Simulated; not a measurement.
```cif
data_Hg3I6
_chemical_formula_sum 'Hg3 I6'
_space_group_name_H-M_alt 'R3m :H'
_space_group_IT_number 160
_space_group_name_Hall 'R 3 -2"'
_cell_length_a 4.24770
_cell_length_b 4.24770
_cell_length_c 23.42743
_cell_angle_alpha 90.000
_cell_angle_beta 90.000
_cell_angle_gamma 120.000
loop_
_atom_site_label
_atom_site_type_symbol
_atom_site_symmetry_multiplicity
_atom_site_Wyckoff_symbol
_atom_site_fract_x
_atom_site_fract_y
_atom_site_fract_z
_atom_site_occupancy
Hg1 Hg 3 a 0.00000 0.00000 0.99997 1
I1 I 3 a 0.00000 0.00000 0.74839 1
I2 I 3 a 0.00000 0.00000 0.58493 1
```

Question: List the strongest reflections for Cu Kα1 radiation (λ = 1.54056 Å).

Answer: Simulated powder pattern, Cu Kα1, λ = 1.54056 Å (kinematic, ideal powder, no thermal factors, no anomalous dispersion; the 30 strongest lines at most, above 1 %, up to 2θ = 90°):

```csv
2θ (°),d (Å),I/Imax (%),hkl
11.32,7.809,100,(0003)
24.47,3.634,56,(1 0 -1 1)
25.36,3.510,36,(0 1 -1 2)
28.63,3.115,66,(1 0 -1 4)
30.88,2.893,89,(0 1 -1 5)
36.26,2.476,62,(1 0 -1 7)
39.29,2.291,33,(0 1 -1 8)
42.53,2.124,60,(1 1 -2 0)
44.15,2.049,23,(1 1 -2 3)
45.89,1.976,7.3,(1 0 -1 10)
46.48,1.952,15,(0 0 0 12)
49.41,1.843,7.7,(0 1 -1 11)
49.68,1.834,8.2,(0 2 -2 1)
50.16,1.817,5.7,(2 0 -2 2)
52.07,1.755,13,(0 2 -2 4)
53.47,1.712,19,(2 0 -2 5)
55.82,1.646,8.6,(1 1 -2 9)
56.84,1.618,5.9,(1 0 -1 13)
57.09,1.612,17,(0 2 -2 7)
59.28,1.558,9.9,(2 0 -2 8)
64.81,1.437,34,(1 1 -2 12)
67.42,1.388,6.6,(2 1 -3 1)
69.42,1.353,11,(2 1 -3 4)
70.60,1.333,17,(1 2 -3 5)
73.29,1.291,6.9,(0 1 -1 17)
73.73,1.284,16,(2 1 -3 7)
75.50,1.258,6.4,(1 1 -2 15)
75.65,1.256,9.8,(1 2 -3 8)
77.83,1.226,10,(3 0 -3 0)
82.43,1.169,6.3,(1 0 -1 19)
```

The structure was relaxed: PBE, not spin-polarised, no dispersion term. The cell is a decorated prototype, which may or may not be a known phase. Analysis: spglib and pymatgen, 0.01 Å.
